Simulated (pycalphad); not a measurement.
## Effect of Li content in Mg-Al-Li

Source of the numbers: pycalphad with the COST 507 light-alloy database (1999); pressure 1 atm. The data set is of 1999 and partly superseded. Amounts are mole fractions of atoms.

| alloy | liquidus (K) | first solid | solidus (K) | phases at 510 K |
|---|---|---|---|---|
| Mg-1.64Al-5.22Li (at.%) | 903 | HCP_A3 | 874 | HCP_A3 0.98, ALLI 0.02 |
| Mg-1.64Al-7.83Li (at.%) | 897 | HCP_A3 | 864 | HCP_A3 0.98, ALLI 0.02 |
| Mg-1.64Al-10.44Li (at.%) | 891 | HCP_A3 | 852 | HCP_A3 0.97, ALLI 0.03 |
| Mg-1.64Al-15.66Li (at.%) | [?] | HCP_A3 | [?] | HCP_A3 0.97, ALLI 0.03 |

Task: What belongs in the gaps?

Result: 
- Mg-1.64Al-15.66Li (at.%), liquidus (K): 878
- Mg-1.64Al-15.66Li (at.%), solidus (K): 821

Database names, with the compositions (at.%) that they take in these runs: ALLI: Li 50 Al 44-49 Mg 1-6. HCP_A3 is hcp.
